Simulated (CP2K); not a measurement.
CP2K run on CsI (P1, 2 atoms in the cell): self-consistent single point.

Method of the run: CP2K with PBE, GPW, DZVP-MOLOPT-SR-GTH basis, GTH-PBE potentials (GTH_POTENTIALS).

The change in words: lattice scaled by 0.98. Reference geometry:
```xyz
2
Lattice="4.6652 0.0000 0.0000 0.0000 4.6652 0.0000 0.0000 0.0000 4.6652" Properties=species:S:1:pos:R:3 pbc="T T T"
Cs    -0.0101    -0.0171    -0.0014
I      2.3427     2.3497     2.3340
```

Reference input (self-consistent single point, DFT PBE, GPW, DZVP-MOLOPT-SR-GTH basis, GTH-PBE potentials (GTH_POTENTIALS)): CUTOFF = 500 Ry; REL_CUTOFF = 50 Ry; SMEAR/METHOD = FERMI_DIRAC; ELECTRONIC_TEMPERATURE = 580.23 K; KPOINTS/SCHEME = MONKHORST-PACK 5 5 5; XC_FUNCTIONAL = PBE; Cs/BASIS_SET = DZVP-MOLOPT-SR-GTH; Cs/POTENTIAL = GTH-PBE-q9; I/BASIS_SET = DZVP-MOLOPT-SR-GTH; I/POTENTIAL = GTH-PBE-q7; METHOD = GPW; EPS_DEFAULT = 1e-10. This run's input differs from it in these lines:

```diff
@@ -63,5 +63,5 @@
     &CELL
-      A 4.66521000 0.00000000 0.00000000
-      B 0.00000000 4.66521000 0.00000000
-      C 0.00000000 0.00000000 4.66521000
+      A 4.57190600 0.00000000 0.00000000
+      B 0.00000000 4.57190600 0.00000000
+      C 0.00000000 0.00000000 4.57190600
       PERIODIC XYZ
```

Output (repeated stretches shortened):

```
 SCF WAVEFUNCTION OPTIMIZATION

  Step     Update method      Time    Convergence         Total energy    Change
     1 NoMix/Diag. 0.30E+00      -     0.67794779       -31.7745425851 -3.18E+01
     2 Broy./Diag. 0.30E+00      -     0.01872687       -31.6049821417  1.70E-01
     3 Broy./Diag. 0.30E+00      -     0.07167891       -31.6676717097 -6.27E-02
     4 Broy./Diag. 0.30E+00      -     0.01681664       -31.7419318250 -7.43E-02
     5 Broy./Diag. 0.30E+00      -     0.00913016       -31.7302640076  1.17E-02
     6 Broy./Diag. 0.30E+00      -     0.00255225       -31.7214177872  8.85E-03
   [... 3 lines left out ...]
    10 Broy./Diag. 0.30E+00      -     0.00004836       -31.7181770757  1.09E-05
    11 Broy./Diag. 0.30E+00      -     0.00000152       -31.7181730878  3.99E-06
    12 Broy./Diag. 0.30E+00      -     0.00000226       -31.7181685204  4.57E-06
    13 Broy./Diag. 0.30E+00      -     0.00000013       -31.7181672557  1.26E-06
  *** SCF run converged in    13 steps ***

  Overlap energy of the core charge distribution:               0.00000000000000
  Self energy of the core charge distribution:                -66.99751304629606
  Core Hamiltonian energy:                                     13.22952217410445
  Hartree energy:                                              27.55813212760378
  Exchange-correlation energy:                                 -5.50830851112485
  Electronic entropic energy:                                  -0.00000000000007
  Fermi energy:                                                 0.17119817419622

  Total energy:                                               -31.71816725571275
  Total energy (extrapolated to T->0):                        -31.71816725571272

   [... lines left out ...]

 STRESS| Analytical stress tensor [bar]
 STRESS|                        x                   y                   z
 STRESS|      x        8.31513752788E+03   5.10680331928E+01   4.05904513669E+00
 STRESS|      y        5.10680331928E+01   8.30234194168E+03   6.90711364643E+00
 STRESS|      z        4.05904513669E+00   6.90711364643E+00   8.32256492563E+03
 STRESS| 1/3 Trace                                             8.31334813173E+03
```

The run converged in 13 iterations. Against the reference run the free energy rises by 8.1 meV/atom, the pressure goes from 0.08 to 0.83 GPa, the largest force goes from 0.023 to 0.032 eV/Å and the gap on the mesh goes from 3.695 to 3.897 eV.

The starting cell comes from a database of computed structures (which also holds hypothetical and non-ambient phases and stackings), without a prior relaxation at this level. Its atoms were displaced at random from the sites of space group no. 221. For this run, on top of that: lattice scaled by 0.98. Spin-orbit coupling is off. Values carry the incompleteness of an atom-centred basis.
